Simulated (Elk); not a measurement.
Elk run on Be2C (Fm-3m, 3 atoms in the cell): self-consistent single point.

Method of the run: Elk with PBE, all-electron FP-LAPW, Elk's shipped species files, APW+lo basis with extra local orbitals.

The change in words: lattice scaled by 0.98. Reference geometry:
```xyz
3
Lattice="0.0000 2.1568 2.1568 2.1568 0.0000 2.1568 2.1568 2.1568 0.0000" Properties=species:S:1:pos:R:3 pbc="T T T"
Be     3.2353     3.2353     3.2353
Be     1.0784     1.0784     1.0784
C      0.0000     0.0000     0.0000
```

Reference input (self-consistent single point, DFT, PBE, all-electron FP-LAPW, Elk's shipped species files, APW+lo basis with extra local orbitals): xctype = 20; rgkmax = 8; swidth = 0.000367493 Ha; ngridk = 7 7 7; tforce = true; gmaxvr = 18 1/bohr; lmaxapw = 10; lmaxo = 8; nxlo = 2; lorbcnd = true; lradstp = 2; nrmtscf = 2. This run's input differs from it in these lines:

```diff
@@ -49,5 +49,5 @@
 avec
-    0.0000000000    2.1568490000    2.1568490000
-    2.1568490000    0.0000000000    2.1568490000
-    2.1568490000    2.1568490000    0.0000000000
+    0.0000000000    2.1137120000    2.1137120000
+    2.1137120000    0.0000000000    2.1137120000
+    2.1137120000    2.1137120000    0.0000000000
```

Output (repeated stretches shortened):

```
│ Self-consistent loop started │
│ Loop number : 1 │
 total energy                :     -69.7652083898
│ Loop number : 2 │
 total energy                :     -69.7309747977
RMS change in Kohn-Sham potential (target) :    7.440139295     (  0.1000000000E-05)
Absolute change in total energy (target)   :   0.3423359214E-01 (  0.1000000000E-03)
│ Loop number : 3 │
 total energy                :     -69.1627661816
RMS change in Kohn-Sham potential (target) :    5.512052625     (  0.1000000000E-05)
Absolute change in total energy (target)   :   0.5767670141     (  0.1000000000E-03)
│ Loop number : 4 │
   [... lines left out ...]
Absolute change in total energy (target)   :   0.2960562727E-03 (  0.1000000000E-03)
│ Loop number : 13 │
 total energy                :     -67.6764157033
RMS change in Kohn-Sham potential (target) :   0.3302053529E-05 (  0.1000000000E-05)
Absolute change in total energy (target)   :   0.7441943360E-04 (  0.1000000000E-03)
│ Loop number : 14 │
 total energy                :     -67.6764162476
RMS change in Kohn-Sham potential (target) :   0.6170359548E-06 (  0.1000000000E-05)
Absolute change in total energy (target)   :   0.1806060575E-04 (  0.1000000000E-03)
Convergence targets achieved

│ Loop number : 15 │

Energies :
 Fermi                       :     0.357262336163
 total energy                :     -67.6764162066

Density of states at Fermi energy :   0.2721166726E-06
 (states/Hartree/unit cell)

Estimated indirect band gap :   0.5310571013E-01
 from k-point      1 to k-point     15
Estimated direct band gap   :   0.1566869642
 at k-point      1

Charges :
 core                        :    6.000000000
 valence                     :    8.000000000
 interstitial                :    3.354788333
 muffin-tins (core leakage)
  species :    1 (Be)
   atom    1                 :    2.805434124     (  0.2768891923E-02)
   atom    2                 :    2.805434124     (  0.2768891923E-02)
  species :    2 (C)
   atom    1                 :    5.034343418     (  0.1571505599E-04)
   [... lines left out ...]
   total force               :    -0.00000000   -0.00000000   -0.00000000
   total magnitude           :     0.00000000
 species :    2 (C)
  atom :    1
   Hellmann-Feynman          :     0.00000000   -0.00000000    0.00000000
   IBS                       :    -0.00000000    0.00000000    0.00000000
   total force               :     0.00000000   -0.00000000    0.00000000
   total magnitude           :     0.00000000
```

The run converged in 15 iterations. The count includes the last loop, which Elk runs after its targets are met. Against the reference run the free energy rises by 22.2 meV/atom and the gap on the mesh goes from 1.413 to 1.445 eV.

The starting cell comes from a database of computed structures (which also holds hypothetical and non-ambient phases and stackings), without a prior relaxation at this level. Its lattice was rescaled by a random factor within 2.5 % of one. For this run, on top of that: lattice scaled by 0.98. Values depend on the basis (sphere radii, cutoffs, local orbitals), which need not be converged.
